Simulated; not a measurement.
GeH3O4, SMILES [OH][Ge]([O])([OH])[OH] (connectivity only; charge and spin as stated), charge -1, multiplicity 1.

The structure is a stationary point at B3LYP-D3(BJ)/def2-SVPD. The multiplicity is an assumed one; no other spin state was optimised. The isomer is the one that the SMILES or the coordinates give; other isomers of the formula were not compared. Other conformers were not sampled.

Two levels are set side by side: PBE/def2-SVPD and PBE0/def2-SVPD. Energy differences of separate SCF runs at the same geometry; the states with an electron removed or added have multiplicity 2. Differences are taken from unrounded values.

```
quantity                           PBE0   PBE  PBE minus PBE0
---------------------------------  ----  ----  --------------
vertical ionisation energy (eV)    4.21  4.20           -0.01
vertical singlet–triplet gap (eV)  4.44  4.27           -0.17
```
